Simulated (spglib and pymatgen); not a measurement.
An unreduced description of a crystal follows.

```
CELL_PARAMETERS angstrom
      0.57714    -9.43325    -4.58203
     -1.33789     4.74327     7.43658
    -11.12159     0.44866   -12.98968
ATOMIC_POSITIONS crystal
  Cu 0.11823 0.58628 0.30895
  Cu 0.68441 0.28452 0.94101
  Cu 0.05235 0.29846 0.80895
  Cu 0.75029 0.12846 0.44101
  Rb 0.80592 0.75478 0.21035
  Rb 0.99672 0.27484 0.03961
  Rb 0.63518 0.53254 0.53961
  Rb 0.16746 0.73556 0.71035
  Se 0.89214 0.85187 0.77612
  Se 0.21278 0.90155 0.27612
  Se 0.15620 0.85922 0.04025
  Se 0.14180 0.97119 0.94439
  Se 0.68921 0.06965 0.77816
  Se 0.32566 0.46886 0.70971
  Se 0.41979 0.69193 0.27816
  Se 0.91050 0.06795 0.47384
  Se 0.47698 0.95072 0.54025
  Se 0.64644 0.01892 0.20971
  Se 0.38285 0.84863 0.97180
  Se 0.58986 0.47635 0.97384
  Se 0.50298 0.51981 0.80557
  Se 0.66084 0.35141 0.30557
  Se 0.29966 0.45531 0.44439
  Se 0.11343 0.68751 0.47180
```

Question: Find the space group, the conventional cell and the occupied Wyckoff positions.

Answer: Orthorhombic, point group 222, Pearson symbol oP24; the primitive cell holds 24 atoms. Sites, in one of the equivalent choices of origin:

Space group P2₁2₁2₁ (No. 19); a = 5.543 Å, b = 8.921 Å, c = 13.502 Å, α = 90.00°, β = 90.00°, γ = 90.00°

| atom | site | symmetry | x | y | z |
|---|---|---|---|---|---|
| Rb | 4a | 1 | 0.3192 | 0.5596 | 0.1646 |
| Cu | 4a | 1 | 0.5329 | 0.1390 | 0.0660 |
| Se | 4a | 1 | 0.3397 | 0.3855 | 0.4011 |
| Se | 4a | 1 | 0.8653 | 0.3042 | 0.0968 |
| Se | 4a | 1 | 0.1604 | 0.1354 | 0.1653 |
| Se | 4a | 1 | 0.0789 | 0.9131 | 0.0694 |

Coordinates from mp-18365 of the Materials Project (computed, not measured). Analysis: spglib and pymatgen, 0.01 Å.
